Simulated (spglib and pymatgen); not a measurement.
An unreduced description of a crystal follows.

```
CELL_PARAMETERS angstrom
     12.06379    -0.63980    -6.78472
      7.04756     6.17958    -5.56479
      6.62590    10.47531    -1.32849
ATOMIC_POSITIONS crystal
  Ba 0.88309 0.22579 0.25590
  Ba 0.88309 0.72579 0.25590
  O  0.95082 0.26858 0.74250
  O  0.30196 0.22320 0.74250
  O  0.81536 0.84526 0.60704
  O  0.38309 0.78234 0.25590
  O  0.46422 0.22838 0.76930
  O  0.38309 0.66924 0.25590
  O  0.81536 0.37724 0.76930
  O  0.38309 0.28234 0.25590
  O  0.95082 0.41208 0.90476
  O  0.46422 0.59292 0.90476
  O  0.46422 0.03414 0.76930
  O  0.38309 0.16924 0.25590
  O  0.81536 0.18300 0.76930
  O  0.46422 0.39868 0.90476
  O  0.30196 0.05290 0.60704
  O  0.95082 0.60632 0.90476
  O  0.30196 0.41744 0.74250
  O  0.81536 0.03950 0.60704
  O  0.95082 0.07434 0.74250
  O  0.30196 0.85866 0.60704
```

Q: What is the symmetry of this crystal? Give space group, standard cell and sites.

A: Tetragonal, point group 4/mmm, Pearson symbol tP22; the primitive cell holds 22 atoms. Sites, in one of the equivalent choices of origin:

Space group P4/mcc (No. 124); a = 6.0479 Å, b = 6.0479 Å, c = 10.9006 Å, α = 90.00°, β = 90.00°, γ = 90.00°

```
atom  site  symmetry       x       y       z
----  ----  --------  ------  ------  ------
Ba      2b     4/m..  0.0000  0.0000  0.0000
O       4h       4..  0.5000  0.5000  0.0565
O      16n         1  0.4189  0.0677  0.0971
```

Structure: Materials Project mp-1182511, relaxed with DFT. By spglib and pymatgen, symprec 0.01 Å.
